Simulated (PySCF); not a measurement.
# Exercise with solution: dipole moment from atomic charges

BeH4OSeSi, SMILES [SiH3][O][Be][SeH]. Atoms are numbered in the order given.

```xyz
8

Be    -0.0374    -0.0398    -0.0807
Se     0.5734     0.8702     1.6304
H      1.8152     0.0776     1.6231
O     -0.4818    -0.6594    -1.2699
Si    -0.9907    -1.3859    -2.6644
H     -2.4411    -1.7232    -2.5593
H     -0.2119    -2.6391    -2.8924
H     -0.7851    -0.4655    -3.8217
```
Charge 0, spin multiplicity 1.

Geometry optimised at PBE0-D3(BJ)/def2-SVP. The structure was generated by enumeration; whether it is a known compound was not checked. Other conformers were not sampled.

Charges (e) from PBE/def2-TZVPD (PySCF):

```
atom  ESP fit     IAO
----  -------  ------
Be1     0.389   1.482
Se2    -0.285  -0.710
H3      0.102   0.071
O4     -0.283  -1.255
Si5     0.216   0.834
H6     -0.038  -0.140
H7     -0.055  -0.141
H8     -0.045  -0.140
```

The dipole moment of the full density is 0.81 D.

Question: What dipole moment does each set of point charges give, and which comes closer to that of the density?

Answer: 
μ = Σ q r, and 1 e Å = 4.8032 D.
ESP fit: Σ q r = (0.069, -0.137, -0.118) e Å, |μ| = 0.93 D.
IAO: Σ q r = (-0.074, -0.321, -0.489) e Å, |μ| = 2.83 D.
ESP fit comes closer in size. Point charges leave out the atoms' own dipoles (lone pairs, polarised bonds); fits to the potential absorb them, partitions of the density don't.
